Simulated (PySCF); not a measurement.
Gas-phase reaction: 2 GaH2Cl + Cl2 → 2 GaCl2 + 4 H

Energies from PySCF (xtb for GFN2), thermal terms from the rigid-rotor harmonic-oscillator model, ideal gas at 1 bar. † marks an energy on the PBE0/def2-TZVP geometry and frequencies; other levels use their own. MP2 and CCSD(T) freeze the core. 6-31G* has spherical d functions here. Open shells (unrestricted): GaCl2 (multiplicity 2), H (multiplicity 2); the rest are closed-shell singlets. GFN2 has no spin-polarisation term. B3LYP is the form with VWN-RPA correlation. Ga: all electrons, no relativistic terms. GaH2Cl, GaCl2: computed as isolated molecules; such fragments, hydroxides, amides, oligomers or adducts are transient or little studied in the gas. MP2 isn't extrapolated to the basis-set limit. CCSD(T) isn't extrapolated to the basis-set limit.

```tsv
level	ΔH°(298 K), kJ
B3LYP/6-31G*	[?]
CCSD(T)/def2-SVP†	[?]
GFN2-xTB	812
HF/def2-TZVP†	414
MP2/def2-SVP†	[?]
PBE0/def2-SVP†	624
LDA/def2-TZVP†	769
```

Question: What belongs in the gaps?

Answer: 
- B3LYP/6-31G*, ΔH°(298 K), kJ: 663
- CCSD(T)/def2-SVP†, ΔH°(298 K), kJ: 637
- MP2/def2-SVP†, ΔH°(298 K), kJ: 575
